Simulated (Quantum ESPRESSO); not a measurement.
**Quick settings and what they miss: YSi₂ (P1, 6 atoms in the cell)**

Self-consistent single point.

```xyz
6
Lattice="2.8070 -2.8058 0.0000 2.8070 2.8058 0.0000 -2.7033 0.0000 7.3142" Properties=species:S:1:pos:R:3 pbc="T T T"
Y      0.7324    -0.6735     5.5070
Y      2.1139     0.7304     1.7976
Si     0.7948     2.0939     4.2786
Si     2.1608    -2.1194     3.0885
Si     0.8074     2.1020     6.6704
Si     2.1225    -2.1335     0.6004
```

Level of theory: PBEsol, GBRV 1.5 ultrasoft (PBESOL) pseudopotentials (plane waves; Quantum ESPRESSO).

Base settings: ecutwfc = 40 Ry; ecutrho = 320 Ry; occupations = smearing; smearing = mp; degauss = 0.0147 Ry; potentials = {Y: y_pbesol_v1.4.uspp.F.UPF, Si: si_pbesol_v1.uspp.F.UPF}; K_POINTS = automatic 7 7 4 0 0 0; conv_thr = 1e-09 Ry.

Tight run (finer mesh or higher cutoff; not a proven limit): ecutwfc: 40 Ry → 56 Ry; ecutrho: 320 Ry → 448 Ry; conv_thr: 1e-09 Ry → 7.3e-11 Ry; K_POINTS: automatic 7 7 4 0 0 0 → automatic 10 10 6 0 0 0. It gave Fermi level (on the code's own zero) 10.90 eV; pressure -2.19 GPa; largest force (vector length) 0.742 eV/Å.

Quick runs, as changes from the base:
- A: the base itself
- B: ecutwfc: 40 Ry → 20 Ry; ecutrho: 320 Ry → 160 Ry; degauss: 0.0147 Ry → 0.036749 Ry; conv_thr: 1e-09 Ry → 7.3e-06 Ry; K_POINTS: automatic 7 7 4 0 0 0 → automatic 8 8 8 0 0 0
- C: ecutwfc: 40 Ry → 32 Ry; ecutrho: 320 Ry → 256 Ry; K_POINTS: automatic 7 7 4 0 0 0 → automatic 6 6 6 1 1 1
- D: ecutwfc: 40 Ry → 28 Ry; ecutrho: 320 Ry → 224 Ry; conv_thr: 1e-09 Ry → 7.3e-06 Ry; K_POINTS: automatic 7 7 4 0 0 0 → automatic 8 8 8 0 0 0
- E: ecutwfc: 40 Ry → 24 Ry; ecutrho: 320 Ry → 192 Ry; K_POINTS: automatic 7 7 4 0 0 0 → automatic 6 6 6 0 0 0
- F: ecutwfc: 40 Ry → 28 Ry; ecutrho: 320 Ry → 224 Ry; degauss: 0.0147 Ry → 0.019992 Ry; K_POINTS: automatic 7 7 4 0 0 0 → automatic 4 4 4 0 0 0

Energies are extrapolated to zero smearing width, which holds to low order in the width alone (under cold and Methfessel-Paxton smearing the free energy itself is taken).

Dashes: pressure of B, D, not trusted under this conv_thr with d or f elements.

The count of work is k-points × plane waves × bands × iterations; it is no time. Core times come from one kind of shared machine and are given to one figure; runs under 30 s give none.

The starting cell comes from a database of computed structures (which also holds hypothetical and non-ambient phases and stackings), without a prior relaxation at this level. Its atoms were displaced at random from the sites of space group no. 15.

| run | energy less tight (meV/atom) | pressure less tight (GPa) | largest miss in a force vector (eV/Å) | count of work / tight | core time / tight (rough) |
|---|---|---|---|---|---|
| A | 0.3 | 0.17 | 0.033 | 0.18 | 0.2 |
| B | 49.0 | – | 0.039 | 0.11 | 0.1 |
| C | 4.6 | 0.00 | 0.055 | 0.14 | 0.2 |
| D | 5.7 | – | 0.024 | 0.17 | 0.2 |
| E | 14.2 | -0.55 | 0.031 | 0.097 | 0.1 |
| F | -15.6 | 0.03 | 0.088 | 0.039 | 0.05 |

Among the runs at the tight run's level, the energy misses run from 0.3 to 49.0 meV/atom.
